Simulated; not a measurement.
The pair A = AsH3 (SMILES [AsH3]) (first 4 atoms), B = C2H3F (SMILES C=CF); geometry from B3LYP-D3(BJ)/def2-TZVP.
(charge 0, multiplicity 1):
```xyz
10

As    -0.642     0.417    -0.165
H      0.421    -0.647    -0.401
H      0.401     1.516    -0.009
H     -0.797     0.687    -1.659
C     -0.679     0.827     3.790
C      0.615     0.599     3.697
F      1.161    -0.004     2.619
H     -1.363     0.544     3.003
H     -1.066     1.313     4.674
H      1.366     0.853     4.433
```

Correlated levels freeze the cores. Filled d and f shells under p-block atoms count as core. MP2 and its Hartree–Fock in aug-cc-pVTZ are density fitted.

The values were computed with an electronic-structure code (Gaussian basis) for Hartree–Fock, density functionals and correlated methods. Each number belongs to the level named beside it.

The counterpoise-corrected interaction energy is E(AB) − E(A in the pair's basis) − E(B in the pair's basis). Total energies (hartree):

```json
[
 {"level": "HF/aug-cc-pVDZ", "AB": "-2412.8082304", "A in the pair's basis": "-2235.9005995", "B in the pair's basis": "-176.9082560"},
 {"level": "MP2/aug-cc-pVDZ", "AB": "-2413.4218278", "A in the pair's basis": "-2236.0322390", "B in the pair's basis": "-177.3876962"},
 {"level": "HF/aug-cc-pVTZ", "AB": "-2412.9293102", "A in the pair's basis": "-2235.9736660", "B in the pair's basis": "-176.9563090"},
 {"level": "MP2/aug-cc-pVTZ", "AB": "-2413.6795088", "A in the pair's basis": "-2236.1341248", "B in the pair's basis": "-177.5430817"},
 {"level": "CCSD(T)/aug-cc-pVDZ", "AB": "-2413.4958370", "A in the pair's basis": "-2236.0648795", "B in the pair's basis": "-177.4292041"}
]
```

### Question
Work out the counterpoise-corrected interaction energy at the basis-set limit: extrapolate the MP2 correlation part as X⁻³, take Hartree–Fock from the larger set, and add the CCSD(T) − MP2 difference of aug-cc-pVDZ.

### Answer

1. Differences (1 hartree = 627.509 kcal/mol): HF/aug-cc-pVDZ 0.392; MP2/aug-cc-pVDZ -1.188; HF/aug-cc-pVTZ 0.417; MP2/aug-cc-pVTZ -1.445; CCSD(T)/aug-cc-pVDZ -1.100.
2. Correlation parts, MP2 less HF: -1.580 in aug-cc-pVDZ (X = 2), -1.862 in aug-cc-pVTZ (X = 3).
3. Limit (3³·(-1.862) − 2³·(-1.580))/(3³ − 2³) = -1.981; with HF/aug-cc-pVTZ it gives -1.564.
4. CCSD(T) less MP2 in aug-cc-pVDZ: 0.087.
Result: -1.48 kcal/mol, against -1.19 at MP2/aug-cc-pVDZ. It is an estimate of this method's limit, not of the exact value.

The program is an electronic-structure code.
